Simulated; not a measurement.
A set of cells, compared by their volume per atom.

Cell A: H2C (Pnma), 12 atoms in the cell; this is a structure built by hand that this text hasn't matched to a measured one, k-point mesh 14×8×6 on the run's own vectors.
```yaml
crystal:
  lattice:
    - [0.00000, -2.55356, 0.00000]
    - [-4.92940, 0.00000, 0.00000]
    - [0.00000, 0.00000, -7.06348]
  atoms:
    - { symbol: C, position: [0.25000, 0.06961, 0.96625] }
    - { symbol: H, position: [0.25000, 0.28217, 0.01518] }
    - { symbol: H, position: [0.25000, 0.07890, 0.81035] }
    - { symbol: C, position: [0.75000, 0.93039, 0.03375] }
    - { symbol: H, position: [0.75000, 0.92110, 0.18965] }
    - { symbol: H, position: [0.75000, 0.71783, 0.98482] }
    - { symbol: C, position: [0.25000, 0.56961, 0.53375] }
    - { symbol: H, position: [0.25000, 0.57890, 0.68965] }
    - { symbol: H, position: [0.25000, 0.78217, 0.48482] }
    - { symbol: C, position: [0.75000, 0.43039, 0.46625] }
    - { symbol: H, position: [0.75000, 0.21783, 0.51518] }
    - { symbol: H, position: [0.75000, 0.42110, 0.31035] }
```

Cell B: H2C (C2/m), 6 atoms in the cell; this is a structure built by hand that this text hasn't matched to a measured one, k-point mesh 14×14×8 on the run's own vectors.
```
CELL_PARAMETERS angstrom
      0.00000    -2.55445     0.00000
     -3.88356     1.27722    -0.02521
      1.38507     0.00000    -4.43792
ATOMIC_POSITIONS crystal
  C  0.74104 0.48208 0.90690
  H  0.84302 0.68604 0.78445
  H  0.60964 0.21929 0.73225
  C  0.25896 0.51792 0.09310
  H  0.39036 0.78071 0.26775
  H  0.15698 0.31396 0.21555
```

Computed with an electronic-structure code (plane waves, PAW), the program's default PAW set. Each column's cells are at rest at that level. Cells are local rest points, mostly with their start's symmetry. The meshes named are those of the closing points.

Values (Å³):

| cell | PBE+D3(BJ) | r2SCAN+D4 (own geometry) |
|---|---|---|
| A | 7.41 | 7.24 |
| B | 7.35 | 7.17 |

With PBE+D3(BJ) the value of A exceeds that of B by 0.06 Å³. With r2SCAN+D4 (own geometry) the value of A exceeds that of B by 0.07 Å³.

The program is a code for electronic structure.
